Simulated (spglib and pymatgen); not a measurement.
Space group Imma (No. 74); a = 7.1182 Å, b = 7.3434 Å, c = 7.3046 Å, α = 90.00°, β = 90.00°, γ = 90.00°

```
atom  site  symmetry       x       y       z
----  ----  --------  ------  ------  ------
Bi      4e       mm2  0.0000  0.2500  0.7435
Bi      4c     .2/m.  0.2500  0.2500  0.2500
O       8i       .m.  0.2428  0.7500  0.0568
O       8h       m..  0.0000  0.0598  0.2586
```

Problem. List the strongest reflections for Ag Kα radiation (λ = 0.560885 Å).

Solution. Simulated powder pattern, Ag Kα, λ = 0.560885 Å (kinematic, ideal powder, no thermal factors, no anomalous dispersion; the 30 strongest lines at most, above 1 %, up to 2θ = 30°):

```tsv
2θ (°)	I/Imax (%)	hkl
8.76	51	(020)
8.81	50	(002)
10.97	100	(211)
12.44	32	(022)
16.59	43	(231)
16.64	42	(213)
17.57	9.9	(040)
17.67	9.7	(004)
18.13	10	(400)
19.69	11	(042)
19.75	11	(024)
20.17	12	(420)
20.19	12	(402)
20.80	26	(233)
22.05	15	(422)
24.26	12	(251)
24.36	11	(215)
25.02	6.4	(044)
25.36	6.8	(440)
25.42	6.7	(404)
26.49	3.1	(060)
26.64	3.0	(006)
26.89	9.4	(442)
26.94	9.4	(424)
27.36	9.5	(253)
27.42	9.3	(235)
27.97	4.4	(062)
28.07	8.3	(611)
28.09	4.2	(026)
```

Structure: Materials Project mp-1041597, relaxed with DFT. Worked out with spglib and pymatgen to 0.01 Å.
